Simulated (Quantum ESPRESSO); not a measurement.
# Input and output of a self-consistent single point for Cl₂ (Cmce, 4 atoms in the cell) (Quantum ESPRESSO)

Computed with PBE, SSSP 1.1.2 efficiency (PBE) pseudopotentials (plane waves; Quantum ESPRESSO).

Input as run:

```fortran
&CONTROL
    calculation = 'scf'
    prefix = 'scf'
    outdir = './out'
    pseudo_dir = './'
    tprnfor = .true.
    tstress = .true.
/
&SYSTEM
    ibrav = 9
    celldm(1) = 12.33690693
    celldm(2) = 0.6303127408
    celldm(3) = 1.2870515179
    nat = 4
    ntyp = 1
    ecutwfc = 40
    ecutrho = 320
    occupations = 'smearing'
    smearing = 'fermi-dirac'
    degauss = 0.00147
/
&ELECTRONS
    conv_thr = 1.0e-11
/
ATOMIC_SPECIES
Cl    35.4500  cl_pbe_v1.4.uspp.F.UPF
ATOMIC_POSITIONS {crystal}
Cl   -0.88548000    0.11452000   -0.60475000
Cl   -0.11452000    0.88548000   -0.39525000
Cl   -0.61452000    0.38548000   -0.10475000
Cl   -0.38548000    0.61452000   -0.89525000
K_POINTS {automatic}
9 9 4  0 0 0
```

The program printed (abridged):

```
     G-vector sticks info
     --------------------
     sticks:   dense  smooth     PW     G-vecs:    dense   smooth      PW
     Sum        1221     611    193                73727    26057    4531

     bravais-lattice index     =            9
     lattice parameter (alat)  =      12.3369  a.u.
     unit-cell volume          =     761.6245 (a.u.)^3
     number of atoms/cell      =            4
     number of atomic types    =            1
     number of electrons       =        28.00
     number of Kohn-Sham states=           18
     kinetic-energy cutoff     =      40.0000  Ry
     charge density cutoff     =     320.0000  Ry
     scf convergence threshold =      1.0E-11
     mixing beta               =       0.7000
     number of iterations used =            8  plain     mixing
     Exchange-correlation=  SLA  PW   PBX  PBC
                           (   1   4   3   4   0   0   0)

     crystal axes: (cart. coord. in units of alat)
               a(1) = (   0.500000   0.315156   0.000000 )
               a(2) = (  -0.500000   0.315156   0.000000 )
               a(3) = (   0.000000   0.000000   1.287052 )

     reciprocal axes: (cart. coord. in units 2 pi/alat)
               b(1) = (  1.000000  1.586514 -0.000000 )
               b(2) = ( -1.000000  1.586514  0.000000 )
               b(3) = (  0.000000 -0.000000  0.776970 )

     ./cl_pbe_v1.4.uspp.F.UPF
     Pseudo is Ultrasoft + core correction, Zval =  7.0
     Using radial grid of  909 points,  6 beta functions with:
     Q(r) pseudized with  8 coefficients,  rinner =    1.300   1.300   1.300
                                                       1.300   1.300

     atomic species   valence    mass     pseudopotential
     Cl                7.00    35.45000     Cl( 1.00)

      8 Sym. Ops., with inversion, found ( 4 have fractional translation)

   Cartesian axes

     site n.     atom                  positions (alat units)
         1        Cl     tau(   1) = (  -0.5000000  -0.2429730  -0.7783444  )
         2        Cl     tau(   2) = (  -0.5000000   0.2429730  -0.5087071  )
         3        Cl     tau(   3) = (  -0.5000000  -0.0721834  -0.1348186  )
         4        Cl     tau(   4) = (  -0.5000000   0.0721834  -1.1522329  )

     number of k points=    75  Fermi-Dirac smearing, width (Ry)=  0.0015
                       cart. coord. in units 2pi/alat
        k(    1) = (   0.0000000   0.0000000   0.0000000), wk =   0.0061728
        k(    2) = (   0.0000000   0.0000000   0.1942424), wk =   0.0123457
        k(    3) = (   0.0000000   0.0000000  -0.3884848), wk =   0.0061728
   [... 72 lines left out ...]

     Dense  grid:    73727 G-vectors     FFT dimensions: (  48,  48,  96)

     Smooth grid:    26057 G-vectors     FFT dimensions: (  30,  30,  64)

     Initial potential from superposition of free atoms

     starting charge      28.0000, renormalised to      28.0000

     negative rho (up, down):  5.915E-02 0.000E+00

     Self-consistent Calculation

     iteration #  1     ecut=    40.00 Ry     beta= 0.70
     Davidson diagonalization with overlap
     ethr =  1.00E-02,  avg # of iterations =  5.8

     Threshold (ethr) on eigenvalues was too large:
     Diagonalizing with lowered threshold

     Davidson diagonalization with overlap
     ethr =  3.68E-04,  avg # of iterations =  2.4

     negative rho (up, down):  5.879E-02 0.000E+00

     total energy              =    -133.15121534 Ry
     estimated scf accuracy    <       0.09797250 Ry

     iteration #  2     ecut=    40.00 Ry     beta= 0.70
     Davidson diagonalization with overlap
     ethr =  3.50E-04,  avg # of iterations =  2.0

     negative rho (up, down):  5.837E-02 0.000E+00

     total energy              =    -133.15865777 Ry
     estimated scf accuracy    <       0.00388415 Ry

     iteration #  3     ecut=    40.00 Ry     beta= 0.70
     Davidson diagonalization with overlap
     c_bands:  1 eigenvalues not converged
     ethr =  1.39E-05,  avg # of iterations =  6.7

     negative rho (up, down):  5.823E-02 0.000E+00

     total energy              =    -133.15935070 Ry
     estimated scf accuracy    <       0.00048297 Ry

   [... 4 blocks of this kind left out ...]

     iteration #  8     ecut=    40.00 Ry     beta= 0.70
     Davidson diagonalization with overlap
     ethr =  1.46E-12,  avg # of iterations =  4.0

     negative rho (up, down):  5.811E-02 0.000E+00

     total energy              =    -133.15947112 Ry
     estimated scf accuracy    <          4.5E-11 Ry

     iteration #  9     ecut=    40.00 Ry     beta= 0.70
     Davidson diagonalization with overlap
     ethr =  1.61E-13,  avg # of iterations =  3.0

     negative rho (up, down):  5.811E-02 0.000E+00

     End of self-consistent calculation

          k = 0.0000 0.0000 0.0000 (  3273 PWs)   bands (ev):

   -16.0909 -15.8506 -12.0536 -11.3127  -4.9251  -3.6716  -1.8960  -1.8024
    -1.6540  -1.5527   0.0128   0.4801   0.6980   0.8255   3.1090   4.1233
     7.5087   7.7621

          k = 0.0000 0.0000 0.1942 (  3248 PWs)   bands (ev):

   -16.0589 -15.8894 -11.9490 -11.4268  -4.7577  -3.8874  -1.8401  -1.7406
    -1.6398  -1.5682   0.0171   0.3697   0.7175   0.8076   3.2426   3.9465
     7.6695   7.8699

   [... 73 blocks of this kind left out ...]

     the Fermi energy is     2.0818 ev

!    total energy              =    -133.15947112 Ry
     estimated scf accuracy    <          4.0E-12 Ry
     smearing contrib. (-TS)   =       0.00000000 Ry
     internal energy E=F+TS    =    -133.15947112 Ry

     The total energy is F=E-TS. E is the sum of the following terms:
     one-electron contribution =     -29.16174335 Ry
     hartree contribution      =      24.83435042 Ry
     xc contribution           =     -37.50790269 Ry
     ewald contribution        =     -91.32417550 Ry

     convergence has been achieved in   9 iterations

     negative rho (up, down):  5.811E-02 0.000E+00

     Forces acting on atoms (cartesian axes, Ry/au):

     atom    1 type  1   force =     0.00000000    0.00806530   -0.01639340
     atom    2 type  1   force =     0.00000000   -0.00806530    0.01639340
     atom    3 type  1   force =    -0.00000000   -0.00806530   -0.01639340
     atom    4 type  1   force =     0.00000000    0.00806530    0.01639340

     Total force =     0.036540     Total SCF correction =     0.000007

     negative rho (up, down):  5.811E-02 0.000E+00
          total   stress  (Ry/bohr**3)                   (kbar)     P=       16.75
   0.00007945   0.00000000   0.00000000           11.69        0.00        0.00
   0.00000000   0.00009749   0.00000000            0.00       14.34        0.00
   0.00000000   0.00000000   0.00016462            0.00        0.00       24.22

   JOB DONE.
```

The run converged in 9 iterations.

The starting cell comes from a database of computed structures (which also holds hypothetical and non-ambient phases and stackings), without a prior relaxation at this level.

Cost on one core of a shared machine: roughly 90 s.
